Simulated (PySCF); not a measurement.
Gas-phase reaction: Ga(OH)₃ + 6 C₃H₅ (allyl) = Ga(CH₃)₃ + 3 C₃H₄ (propyne) + 3 CH₃CHO (ethanal)

Method: PySCF energies plus ideal-gas RRHO corrections (1 bar). S°(298 K) at PBE0/def2-TZVP differs from the NASA 1993 table for C₃H₅ (allyl) (-17 J/mol/K); whether the harmonic model or the table's entry is off was not settled. † marks an energy on the PBE0/def2-TZVP geometry and frequencies. CCSD(T) freezes the core. Open shells (unrestricted): C₃H₅ (allyl) (multiplicity 2); the rest are closed-shell singlets. B3LYP is the form with VWN-RPA correlation. Ga: all electrons, no relativistic terms. Methyl groups turn as free rotors in Ga(CH₃)₃. Ga(OH)₃: computed as isolated molecules; such fragments, hydroxides, amides, oligomers or adducts are transient or little studied in the gas. CCSD(T) isn't extrapolated to the basis-set limit. The harmonic model lacks anharmonicity and excited electronic states, which grow with temperature; levels with a mode under 35 cm⁻¹ are left out. Internal rotation in CH₃CHO (ethanal) is treated as a harmonic vibration of one conformer, which makes the entropy rough. Warning, spin contamination: C₃H₅ (allyl) (CCSD(T)/def2-SVP†).

ΔH° and ΔS° at 298 K: B3LYP/def2-TZVP† -174 kJ, 20 J/K; BLYP/def2-TZVP† -193 kJ, 20 J/K; CCSD(T)/def2-SVP† -246 kJ, 20 J/K.

**Question.** With the heat capacities included, give log10 K (1 bar) at 500, 1000, 1200, 1600, 2000 K from B3LYP/def2-TZVP†, BLYP/def2-TZVP†, CCSD(T)/def2-SVP†.

**Answer.** 
```csv
T (K),B3LYP/def2-TZVP†,BLYP/def2-TZVP†,CCSD(T)/def2-SVP†
500,19.1,21.0,26.6
1000,9.4,10.4,13.1
1200,7.7,8.5,10.8
1600,5.5,6.1,7.8
2000,4.1,4.6,6.0
```
